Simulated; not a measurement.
C$_{3}$H$_{8}$B$_{3}$O$_{3}$ (SMILES [CH2]B1OB(C)OB(C)O1), doublet, geometry from GFN2-xTB. Base run: the program with HF/pcseg-1.

The input:
Input for the program:
```yaml
crystal:
  periodic: [false, false, false]
  atoms:
    - {symbol: C, position_ang: [-0.26100714, 2.93394612, 0.24581872]}
    - {symbol: B, position_ang: [-0.12611304, 1.42106687, 0.11805873]}
    - {symbol: O, position_ang: [-1.23641794, 0.63278972, -0.08469007]}
    - {symbol: B, position_ang: [-1.12369585, -0.72122454, -0.20164572]}
    - {symbol: C, position_ang: [-2.41322364, -1.61752584, -0.44065658]}
    - {symbol: O, position_ang: [0.11617926, -1.29313836, -0.11300950]}
    - {symbol: B, position_ang: [1.23765692, -0.53490907, 0.09028206]}
    - {symbol: C, position_ang: [2.66462370, -1.22252707, 0.20857732]}
    - {symbol: O, position_ang: [1.10871613, 0.81748278, 0.20330104]}
    - {symbol: H, position_ang: [-1.21108123, 3.43410707, 0.18319979]}
    - {symbol: H, position_ang: [0.58713662, 3.57583834, 0.40503417]}
    - {symbol: H, position_ang: [-2.88036857, -1.37089439, -1.39088603]}
    - {symbol: H, position_ang: [-2.17521075, -2.67612610, -0.44619867]}
    - {symbol: H, position_ang: [-3.15924620, -1.43755258, 0.32885779]}
    - {symbol: H, position_ang: [3.44509617, -0.59920385, -0.21720253]}
    - {symbol: H, position_ang: [2.91814164, -1.37899353, 1.25484862]}
    - {symbol: H, position_ang: [2.68611502, -2.19227379, -0.27837725]}
basis:
  gaussian:
    orbitals: pcseg-1.json
hamiltonian:
  xc: hf
magnetization: {spin_polarized: true, initial_magnetization: 1}
```
The basis file holds pcseg-1 in the JSON format of the Basis Set Exchange.

Each row names what was changed in the base input (with any setting that the change needs).

```json
[
 {"change": "base", "ΔE vs base (µEh)": "0.0"},
 {"change": "fitting.mean_field = cc-pVTZ-JKFIT", "ΔE vs base (µEh)": "151"},
 {"change": "lower_state_search = full", "ΔE vs base (µEh)": "0.0"},
 {"change": "forces = on", "ΔE vs base (µEh)": "0.0"},
 {"change": "point_charge = charge:1.0 position_ang:1.2804, 6.2248, -1.9775", "ΔE vs base (µEh)": "-927"},
 {"change": "nuclear_model = gaussian", "ΔE vs base (µEh)": "50.2"},
 {"change": "lower_state_search = light", "ΔE vs base (µEh)": "0.0"},
 {"change": "fitting.mean_field = def2-universal-JKFIT", "ΔE vs base (µEh)": "195"},
 {"change": "lower_state_search = off", "ΔE vs base (µEh)": "0.0"},
 {"change": "point_charge = charge:0.5 position_ang:-3.0669, 5.9037, -0.0248", "ΔE vs base (µEh)": "537"},
 {"change": "accuracy = high", "ΔE vs base (µEh)": "-8.2"}
]
```
